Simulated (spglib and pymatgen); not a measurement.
Consider the following.

```yaml
crystal:
  lattice:
    - [2.09129, 1.20741, 7.72574]
    - [-2.09129, 1.20741, 7.72574]
    - [0.00000, -2.41482, 7.72574]
  atoms:
    - { symbol: Tb, position: [0.00000, 0.00000, 0.00000] }
    - { symbol: Tl, position: [0.50000, 0.50000, 0.50000] }
    - { symbol: Se, position: [0.26501, 0.26501, 0.26501] }
    - { symbol: Se, position: [0.73499, 0.73499, 0.73499] }
```

Task: Find the space group, the conventional cell and the occupied Wyckoff positions.

Result: Trigonal, point group -3m, Pearson symbol hR4; the primitive cell holds 4 atoms. Sites, in one of the equivalent choices of origin:

Space group R-3m, hexagonal axes (No. 166); a = 4.183 Å, b = 4.183 Å, c = 23.177 Å, α = 90.00°, β = 90.00°, γ = 120.00°

| atom | site | symmetry | x | y | z |
|---|---|---|---|---|---|
| Tb | 3a | -3m | 0.0000 | 0.0000 | 0.0000 |
| Tl | 3b | -3m | 0.0000 | 0.0000 | 0.5000 |
| Se | 6c | 3m | 0.0000 | 0.0000 | 0.2650 |

Coordinates from mp-569507 of the Materials Project (computed, not measured). Worked out with spglib and pymatgen to 0.01 Å.
